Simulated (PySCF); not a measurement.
Gas-phase reaction: SiCl₄ + SiH₂Cl₂ + 2 SiHCl → 4 SiHCl₂

Method: PySCF energies plus ideal-gas RRHO corrections (1 bar). † marks an energy on the PBE0/def2-TZVP geometry and frequencies. CCSD(T) freezes the core. Open shells (unrestricted): SiHCl₂ (multiplicity 2); the rest are closed-shell singlets. B3LYP is the form with VWN-RPA correlation. SiHCl, SiHCl₂: computed as isolated molecules; such fragments, hydroxides, amides, oligomers or adducts are transient or little studied in the gas. CCSD(T) isn't extrapolated to the basis-set limit.

B3LYP/def2-TZVP† gives ΔH°(298 K) = 224 kJ.

Q: What do ωB97X-V/def2-TZVP†, M06-2X/def2-TZVP†, CCSD(T)/def2-TZVPP† give?

A: ωB97X-V/def2-TZVP†: 252 kJ; M06-2X/def2-TZVP†: 233 kJ; CCSD(T)/def2-TZVPP†: 266 kJ. For scale, ΔH°(298 K) is 224 kJ at this level, 289 kJ at ωB97M-V/def2-TZVP†, and runs from 119 to 289 kJ over the 20 levels computed.
